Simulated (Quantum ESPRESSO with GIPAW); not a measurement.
# 13C assignment in Al4C3

The values are calculated: DFT, PBEsol, plane-wave PAW (pslibrary 1.0.0 recipes), scalar-relativistic, GIPAW shieldings (Quantum ESPRESSO with GIPAW, a patched development version). Reference lines, from the same functional and files: 13C: δ = (162.2 − σ), zero at TMS, fitted to 5 measured values, from C, Li2CO3, MgCO3, Na2CO3 and SiC, with a scatter of 0.85 ppm r.m.s., on σ without the shape term. Kinds of site that fitted badly were split off after the misses were seen, so the scatter is that of the points kept. Spans are on the shift scale.

```
CELL_PARAMETERS angstrom
1.66450 0.96100 8.32667
-1.66450 0.96100 8.32667
0.00000 -1.92200 8.32667
ATOMIC_POSITIONS crystal
Al 0.70650 0.70650 0.70650
Al 0.29350 0.29350 0.29350
Al 0.87006 0.87006 0.87006
Al 0.12994 0.12994 0.12994
C 0.00000 0.00000 0.00000
C 0.78330 0.78330 0.78330
C 0.21670 0.21670 0.21670
```

The cell is an entry of the Crystallography Open Database; it need not be the form that is stable at ambient conditions. The coordinates shown are those after relaxation (atoms relaxed).

The C sites:

| site | atom no. | atoms in cell | site symmetry | surroundings | bonds (Å) |
| --- | --- | --- | --- | --- | --- |
| C(1) | 5 | 1 | -3m | CAl6 | 2.164 |
| C(2) | 6 | 2 | 3m | CAl5 | 1.92 to 2.17 |

The lines, in order of position:

| line | δ_iso (ppm) | relative area | span (ppm) | skew |
| --- | --- | --- | --- | --- |
| A | 59.7 | 1 | 36.6 | 1.00 |
| B | 43.9 | 2 | 1.8 | 1.00 |

Simulated spectrum: 13C MAS at 60 kHz, 9.4 T (100.7 MHz), lines broadened by 0.8 ppm; rigid lattice, with dipolar and J couplings left out. Lines over 1.5 % of the strongest (ppm: area): 59.7: 0.50, 43.9: 1.00.

Q: Assign the lines to the sites.

By the calculation: A is C(1) (CAl6); B is C(2) (CAl5). The areas settle A and B, whose multiplicities are unique. The bonded neighbours set the region: A with Al6; B with Al5.

Measured cost of this study's runs, whether or not they are used above (PBEsol, Al4C3, 7 atoms), all on 4 MPI ranks of Arm Neoverse V1, shared host:

| program | run | k-mesh | cutoff | wall time |
| --- | --- | --- | --- | --- |
| Quantum ESPRESSO's pw.x | SCF | 7×7×7 | 55 Ry | 1.9 min |
| Quantum ESPRESSO's pw.x | relaxation of atoms | 8×8×8 | 50 Ry | 14 min |
| Quantum ESPRESSO's pw.x | SCF | 10×10×10 | 55 Ry | 7.8 min |
| Quantum ESPRESSO's gipaw.x | NMR shieldings | 10×10×10 | 55 Ry | 54 min |

Each time is that of one step. Some steps read the files of earlier runs, which need not all be listed here.

[Banner, clock, file and message-heading lines were taken out of the pw.x and gipaw.x logs.]

[Logs are printed without paths, hosts, clocks, repeated set-up lines and the standing remarks that a program may print on its own settings, such as how far it seeks lower states.]

[Hosts, paths, dates, database ids (printed as entryN), source tags and the programs' standing remarks are cut or masked in the printed files.]

[This study's Quantum ESPRESSO runs used a patched development version (8.0dev).]
